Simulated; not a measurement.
Troubleshooting the program: a failed run on ZnCu2SnS4 (P1, 8 atoms in the cell). The aim is a self-consistent single point with DFT, PBEsol, plane waves, PAW files made with PBE.

Cell that was meant: a = 6.6270 Å, b = 6.6270 Å, c = 6.6270 Å, α = 131.82°, β = 131.82°, γ = 70.52°.

Part of the input:

Input for the program:
```yaml
kpoints:
  mp_grid:
    grid: [4, 4, 5]
    shift: [1, 1, 1]
hamiltonian:
  xc: pbesol
  pseudopotentials:
```

Output (repeated stretches shortened):

```
Error: invalid value for `kpoints.mp_grid.shift`: each number counts steps of the mesh from Γ, half a step is 0.5 and a whole step moves no point: type 0.5 for a flag of 1, and leave whole steps out of any other number: each must be finite and in (-1, 1); got [1, 1, 1]
```

Question: Read the log: what does the program object to, and what is the fix?

Answer: The fault is a mesh shift typed as a flag of 1. The shift is counted in steps of the mesh here, so half a step is 0.5; the flag 1 belongs to another code's convention. To fix it, type 0.5 for half a step, or no shift. The program stopped before any SCF iteration.

The sound input it was made from differs as follows (other fixes are possible):
```diff
-    shift: [1, 1, 1]
```

With that input, the run converged in 11 iterations: free energy E − TS (on the zero of these files) -25951.6972 eV; pressure -1.24 GPa; largest force (vector length) 0.555 eV/Å (DFT, PBEsol, plane waves, PAW files made with PBE).

On the sound input: the starting cell comes from a database of computed structures (which also holds hypothetical and non-ambient phases and stackings), without a prior relaxation at this level. Its atoms were displaced at random from the sites of space group no. 82. Spin polarisation is off. The program's pressure includes its estimate of the finite-basis (Pulay) stress. A gap is left out here, as mesh or smearing make it unsure.
